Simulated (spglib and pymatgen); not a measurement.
A powder of Tb₆Zn₂₃ is cubic.

Simulated powder pattern, Ag Kα, λ = 0.560885 Å (kinematic, ideal powder, no thermal factors, no anomalous dispersion; the 18 strongest lines at most, above 1 %, up to 2θ = 30°):

| 2θ (°) | I/Imax (%) |
|---|---|
| 8.86 | 13 |
| 10.24 | 9.8 |
| 11.16 | 16 |
| 12.54 | 25 |
| 13.31 | 70 |
| 14.50 | 100 |
| 15.16 | 8.9 |
| 15.38 | 16 |
| 18.33 | 13 |
| 19.73 | 11 |
| 21.04 | 16 |
| 21.82 | 22 |
| 22.27 | 12 |
| 23.45 | 10 |
| 25.24 | 16 |
| 25.64 | 19 |
| 26.68 | 15 |
| 29.58 | 9.1 |

Question: What lattice and cell parameters give these lines?

Answer: Centring F, a = b = c = 12.5749 Å, α = β = γ = 90.00°. Lines: 8.86° (222), 10.24° (400), 11.16° (331), 12.54° (422), 13.31° (511)+(333), 14.50° (440), 15.16° (531), 15.38° (600)+(442), 18.33° (551)+(711), 19.73° (731)+(553), 21.04° (733), 21.82° (822)+(660), 22.27° (555)+(751), 23.45° (753), 25.24° (844), 25.64° (933)+(771), 26.68° (951)+(773), 29.58° (11 3 1)+(971). The structure behind the pattern has space group Fm-3m (No. 225); the lines alone need not fix it.

The structure is the DFT-relaxed one (GGA, GGA+U or r2SCAN) of Materials Project entry mp-1193291. (spglib and pymatgen; tolerance 0.01 Å.)
